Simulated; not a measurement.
Output of an unnamed-code run (abridged):

```
WARN basis.ecutwfc = 420 eV, the default
WARN dft: RAYON_NUM_THREADS=1 ignored (pool sized by the plan → 1); use --threads N
Pseudopotentials: kind: paw
Pseudopotential: Ta, paw, valence charge 13
Pseudopotential: N, paw, valence charge 5
Crystal: 8 atoms, lattice volume = 133.701 Å³
Basis set: ecut = 420 eV, 2601 PW (Γ), exchange–correlation on 72×72×72 points (8 copies of the dense FFT grid, shifted against one another)
Bands: 53, of which v1, the nominal top of the filled ones, is band 44 counted from 1 (43 counted from 0)
Symmetry: 1 space group operations
Space group: P1 (ITA 1), of the structure as read, at distance tolerance 5.1e-5 Å
k-points: 36 of 64 (time reversal used)
Initial density: superposition of atomic densities (neutral atoms: chi_scale 0, normalization atom), corrected by the library's trained network
Initial wavefunctions: pseudopotential atomic-orbital guess
Eigensolver: davidson
Functional: x = pbe(κ = 0.804, μ = 0.2195149727645171), c = pbe(β = 0.06672455060314922)
SCF iter   1: F=—  HF=-60354.194883 eV  |F-HF|=—  |Δ(HF+E_count)|=         —  Δρ=9.49e-3  dr2=1.70e-1  ethr=1.77e-3  ⟨swp⟩=4.9  Hψ=7200  notcnv=0
all-band conjugate gradients solve this SCF's bands
preconditioner: auto → Kerker (q_TF=auto, 2.545 Å⁻¹)
SCF iter   2: F=—  HF=-60354.159470 eV  |F-HF|=—  |Δ(HF+E_count)|=   3.54e-2  S|Δr|=    0.00e0  Δρ=5.52e-3  dr2=6.02e-2  ethr=1.93e-4  ⟨swp⟩=1.0  Hψ=2196  notcnv=0
SCF iter   3: F=—  HF=-60354.139739 eV  |F-HF|=—  |Δ(HF+E_count)|=   1.97e-2  S|Δr|=    0.00e0  Δρ=6.91e-4  dr2=7.01e-4  ethr=6.85e-5  ⟨swp⟩=2.0  Hψ=2364  notcnv=0
SCF iter   4: F=—  HF=-60354.139625 eV  |F-HF|=—  |Δ(HF+E_count)|=   1.14e-4  S|Δr|=    0.00e0  Δρ=1.91e-4  dr2=4.25e-5  ethr=7.96e-7  ⟨swp⟩=2.4  Hψ=3372  notcnv=0
SCF iter   5: F=—  HF=-60354.139683 eV  |F-HF|=—  |Δ(HF+E_count)|=   5.82e-5  S|Δr|=    0.00e0  Δρ=2.76e-5  dr2=8.15e-7  ethr=4.83e-8  ⟨swp⟩=2.0  Hψ=2595  notcnv=0
SCF iter   6: F=-60354.139683 eV  HF=-60354.139683 eV  |F-HF|=5.46e-9  |Δ(HF+E_count)|=   7.15e-8  S|Δr|=    0.00e0  Δρ=6.52e-6  dr2=4.87e-8  ethr=1.14e-10  ⟨swp⟩=12.4  Hψ=8212  notcnv=0
SCF 1 converged in 6 iterations: F = -60354.139683 eV  dr2 = 4.87e-8
SCF converged after 6 iterations
Stability not checked (fill_not_monotonic)
Free energy (F): -60354.139683 eV
Harris-Foulkes:  -60354.139683 eV  (|F-HF|=5.46e-9)
Internal energy: -60354.149173 eV  (E = F + TS)
E sigma→0 (E₀):  -60354.142056 eV
Entropy (-TS):   0.009490 eV (1.186 meV/atom)
Fermi energy:    16.076614 eV
Step filling:    the computed levels leave a gap of 0.0227 eV = 0.1 smearing widths
--- Per-component energies (eV) ---
  E_band       = -770.639430
  E_kinetic    = 2425.889463
  E_local      = -4034.830587  (includes V_loc(G=0)·N_el)
  E_nonlocal   = 183.153665
  E_hartree    = 1364.777638
  E_xc         = -1420.828209
  E_vxc        = -1363.690664  (∫ρ·V_xc dr)
  E_paw        = -50630.106956  (= ΣΔE_a)
  E_vpaw       = -710.722481  (= ΣTr[D̂ρ^β])
  E_aug_tail   = 0.001066  (compensation charges beyond the density's cutoff)
  E_ewald      = -8242.205254
  E_smearing   = 0.009490  (= −TS)
  E_closure    = 0.000000  (closes the sum)
  Σ components = -60354.139683   (vs F -60354.139683, Δ=0.00e0)
--- Forces (eV/Å), atoms counted from 1 ---
  atom   1  Ta    -0.51531849     0.14649684    -0.00319199
  atom   2  Ta     0.39167754     0.47217814    -0.20822931
  atom   3  Ta    -0.06473990    -0.51911900    -0.01731816
  atom   4  Ta     0.01418508    -0.28098878     0.21128157
  atom   5  Ta     0.11611606     1.76240663    -0.00305124
  atom   6  Ta    -0.11390288    -1.78549748     0.17639257
  atom   7  N     -0.18049066    -0.03779074    -0.08791468
  atom   8  N      0.35250289     0.24233958    -0.06799786
  max |Σ_I F_I| component: 2.96e-5 eV/Å
--- Stress (GPa, compression-positive) ---
      -12.945018      -0.492544      -0.260536
       -0.492544     -12.712883       0.138649
       -0.260536       0.138648     -13.533402
  P = ⅓ Tr σ = -13.0638 GPa (-130.638 kbar)
  The stress holds the Pulay correction. Without it, at fixed plane waves, as pw.x and ABINIT print it: P = -13.2473 GPa
--- Band table (eV; the first three rows and the last of 36) ---
  k-point 0: bands = ["-51.6644", "-51.6275", "-51.6015", "-51.4545", "-51.4223", "-51.4112", "-19.2413", "-19.2045", "-19.0394", "-18.3876", "-18.3750", "-18.3591", "-18.0198", "-17.9959", "-17.9675", "-17.9413", "-17.9155", "-17.8930", "-17.8361", [...]
  k-point 1: bands = ["-51.6522", "-51.6166", "-51.5982", "-51.4815", "-51.4222", "-51.4113", "-19.2300", "-19.1481", "-18.8592", "-18.3661", "-18.3541", "-18.3092", "-18.0554", "-18.0370", "-17.9696", "-17.9515", "-17.8971", "-17.8851", "-17.8462", [...]
  k-point 2: bands = ["-51.6418", "-51.6161", "-51.5518", "-51.5393", "-51.4221", "-51.4114", "-19.2167", "-19.1613", "-18.3673", "-18.3529", "-18.2330", "-18.1780", "-18.1480", "-18.1233", "-18.0621", "-18.0227", "-17.9445", "-17.8908", "-17.8892", [...]
  k-point 35: bands = ["-51.5916", "-51.5564", "-51.5418", "-51.5326", "-51.5015", "-51.4609", "-18.5546", "-18.3555", "-18.3093", "-18.2858", "-18.2756", "-18.2381", "-18.1871", "-18.1167", "-18.0283", "-18.0048", "-17.9972", "-17.9553", [...]
```

The structure:

```xyz
8
Lattice="5.1134 0.0000 0.0000 0.0000 5.1134 0.0000 0.0000 0.0000 5.1134" Properties=species:S:1:pos:R:3 pbc="T T T"
Ta     1.2904    -0.0103     2.5535
Ta     3.8203    -0.0788     2.6116
Ta    -0.0169     2.6532     1.2692
Ta    -0.0160     2.5525     3.8176
Ta     2.5412     1.2139     0.0420
Ta     2.5746     3.8671    -0.0333
N     -0.0452     0.0096    -0.0122
N      2.6350     2.5764     2.5351
```

Question: Reconstruct the input of this run.

Answer: Other spellings and defaults could give the same log, and not every line can be read from it. The input that was run (DFT, PBE, plane waves, default PAW files):

Input for the unnamed code:
```yaml
# Ta3N
crystal:
  lattice:
    - [5.113420, 0.000000, 0.000000]
    - [0.000000, 5.113420, 0.000000]
    - [0.000000, 0.000000, 5.113420]
  atoms:
    - { symbol: Ta, position: [0.252365, -0.002024, 0.499372] }
    - { symbol: Ta, position: [0.747109, -0.015406, 0.510736] }
    - { symbol: Ta, position: [-0.003299, 0.518878, 0.248200] }
    - { symbol: Ta, position: [-0.003126, 0.499176, 0.746575] }
    - { symbol: Ta, position: [0.496970, 0.237393, 0.008222] }
    - { symbol: Ta, position: [0.503494, 0.756259, -0.006504] }
    - { symbol: N, position: [-0.008833, 0.001879, -0.002381] }
    - { symbol: N, position: [0.515320, 0.503845, 0.495780] }
kpoints:
  mp_grid:
    grid: [4, 4, 4]
hamiltonian:
  xc: pbe
  pseudopotentials:
    kind: paw
scf:
  occupations:
    method: methfessel_paxton
    width: 0.2
output:
  forces: true
  eigenvalues: true
  stress: true
```

The starting cell was generated: these elements placed on a structure prototype, without a prior relaxation; it need not be a known phase or ordering of this composition. Its atoms were displaced at random. Spin-orbit coupling is off. Spin polarisation is off. With a pressure of about -13 GPa the cell is away from its equilibrium volume at this level. Forces in this geometry exceed 1 eV/Å. The unnamed code's pressure includes its estimate of the finite-basis (Pulay) stress.

The unnamed code is an electronic-structure program.
